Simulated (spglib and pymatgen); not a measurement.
CsCuBr₃ in C222₁

Space group C222₁ (No. 20); a = 7.6980 Å, b = 12.8039 Å, c = 12.7304 Å, α = β = γ = 90.00°

| atom | site | symmetry | x | y | z |
|---|---|---|---|---|---|
| Cs | 4a | 2.. | 0.0171 | 0.0000 | 0.0000 |
| Cs | 4b | .2. | 0.0000 | 0.6800 | 0.2500 |
| Cu | 8c | 1 | 0.0087 | 0.3474 | 0.1225 |
| Br | 8c | 1 | 0.2019 | 0.2664 | 0.4856 |
| Br | 4a | 2.. | 0.5085 | 0.0000 | 0.0000 |
| Br | 4b | .2. | 0.0000 | 0.1968 | 0.2500 |
| Br | 8c | 1 | 0.2404 | 0.4278 | 0.2188 |

### Question
Do the factor-group analysis of the Γ-point phonons.

### Answer
Point group 222, 20 atoms in the primitive cell, 60 modes. Γ = 13A + 17B1 + 15B2 + 15B3. Acoustic: B1 + B2 + B3. IR active: 16B1 + 14B2 + 14B3. Raman active: 13A + 16B1 + 14B2 + 14B3. Silent: none. (Labels as in phonopy's character tables, standard setting.)

Structure: Materials Project mp-27336, relaxed with DFT. Analysis: spglib and pymatgen, 0.01 Å.
